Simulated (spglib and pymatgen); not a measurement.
# Zr5In3Cu in P6₃/mcm

Space group P6₃/mcm (No. 193); a = b = 8.839 Å, c = 5.975 Å, α = β = 90.00°, γ = 120.00°

```csv
atom,site,symmetry,x,y,z
Zr,6g,m2m,0.2699,0.2699,0.7500
Zr,4d,3.2,0.3333,0.6667,0.0000
In,6g,m2m,0.3781,0.3781,0.2500
Cu,2b,-3.m,0.0000,0.0000,0.0000
```

In the conventional cell, repeated periodically, the Cu atom at (0.0000, 0.0000, 0.0000) of the first cell is replaced by Sc; no atom relaxes.

Which space group has the crystal after this change?

Trigonal, point group -3m (order 12, from 24), Pearson symbol hP18. (No energy is implied.) Sites in one of the equivalent settings:

Space group P-31m (No. 162); a = 8.839 Å, b = 8.839 Å, c = 5.975 Å, α = 90.00°, β = 90.00°, γ = 120.00°

```
atom  site  symmetry       x       y       z
----  ----  --------  ------  ------  ------
Zr      6k       ..m  0.2699  0.2699  0.7500
Zr      2c       3.2  0.3333  0.6667  0.0000
Zr      2d       3.2  0.3333  0.6667  0.5000
In      6k       ..m  0.3781  0.3781  0.2500
Sc      1a      -3.m  0.0000  0.0000  0.0000
Cu      1b      -3.m  0.0000  0.0000  0.5000
```

Coordinates from mp-1189765 of the Materials Project (computed, not measured). By spglib and pymatgen, symprec 0.01 Å.
